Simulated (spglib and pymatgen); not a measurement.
PrRh3C: one structure

Space group Pm-3m (No. 221); a = 4.221 Å, b = 4.221 Å, c = 4.221 Å, α = 90.00°, β = 90.00°, γ = 90.00°

```csv
atom,site,symmetry,x,y,z
Pr,1a,m-3m,0.0000,0.0000,0.0000
Rh,3c,4/mm.m,0.0000,0.5000,0.5000
C,1b,m-3m,0.5000,0.5000,0.5000
```

Q: List the strongest reflections for neutron radiation (λ = 1.5401 Å).

A: Simulated powder pattern, neutron, λ = 1.5401 Å (kinematic, ideal powder, no thermal factors, coherent scattering alone; the 30 strongest lines at most, above 1 %, up to 2θ = 90°):

```
2θ (°)  d (Å)  I/Imax (%)          hkl
------  -----  ----------  -----------
21.02   4.221          26        (100)
29.90   2.985          12        (110)
36.84   2.437          47        (111)
42.79   2.111          92        (200)
48.15   1.888          23        (210)
53.08   1.723         8.8        (211)
62.12   1.492         100        (220)
66.36   1.407          17  (221)+(300)
70.46   1.335         5.8        (310)
74.46   1.273          46        (311)
78.38   1.219          49        (222)
82.25   1.171          11        (320)
86.09   1.128         9.2        (321)
```

Structure: Materials Project mp-10708, relaxed with DFT. By spglib and pymatgen, symprec 0.01 Å.
